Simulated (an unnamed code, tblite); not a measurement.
Dissociation curve of AsH, triplet.

- GFN2-xTB, 300 K electronic temperature (tblite)
- MRCISD+Q = FIC MRCISD+Q on CASSCF(6,5)/cc-pVTZ, cores with 3d frozen run with the unnamed code

Energies relative to the lowest point of each curve near equilibrium, in mEh; the last columns give the difference from MRCISD+Q:

```json
[
 {"R / Å": "1.15", "GFN2-xTB": "86.0", "MRCISD+Q": "90.0", "GFN2-xTB − MRCISD+Q": "-4.1"},
 {"R / Å": "1.23", "GFN2-xTB": "40.2", "MRCISD+Q": "48.6", "GFN2-xTB − MRCISD+Q": "-8.4"},
 {"R / Å": "1.30", "GFN2-xTB": "18.5", "MRCISD+Q": "25.5", "GFN2-xTB − MRCISD+Q": "-7.0"},
 {"R / Å": "1.38", "GFN2-xTB": "5.8", "MRCISD+Q": "9.6", "GFN2-xTB − MRCISD+Q": "-3.9"},
 {"R / Å": "1.45", "GFN2-xTB": "1.1", "MRCISD+Q": "2.6", "GFN2-xTB − MRCISD+Q": "-1.5"},
 {"R / Å": "1.48", "GFN2-xTB": "0.2", "MRCISD+Q": "1.0", "GFN2-xTB − MRCISD+Q": "-0.8"},
 {"R / Å": "1.53", "GFN2-xTB": "0.0", "MRCISD+Q": "0.0", "GFN2-xTB − MRCISD+Q": "0.0"},
 {"R / Å": "1.60", "GFN2-xTB": "1.4", "MRCISD+Q": "1.2", "GFN2-xTB − MRCISD+Q": "0.2"},
 {"R / Å": "1.61", "GFN2-xTB": "1.7", "MRCISD+Q": "1.5", "GFN2-xTB − MRCISD+Q": "0.2"},
 {"R / Å": "1.67", "GFN2-xTB": "4.2", "MRCISD+Q": "4.6", "GFN2-xTB − MRCISD+Q": "-0.3"},
 {"R / Å": "1.76", "GFN2-xTB": "9.2", "MRCISD+Q": "11.1", "GFN2-xTB − MRCISD+Q": "-1.9"},
 {"R / Å": "1.91", "GFN2-xTB": "19.8", "MRCISD+Q": "25.0", "GFN2-xTB − MRCISD+Q": "-5.2"},
 {"R / Å": "2.06", "GFN2-xTB": "32.0", "MRCISD+Q": "40.0", "GFN2-xTB − MRCISD+Q": "-8.0"}
]
```

GFN2-xTB is furthest from MRCISD+Q at 1.23 (-8.4 mEh, below); its mean absolute difference over the points is 3.2 mEh.

The scan ran from 1.15 to 6.14 Å; beyond the distances shown one of the unrestricted levels run for this scan, shown here or not, changes its spin distribution in one step.
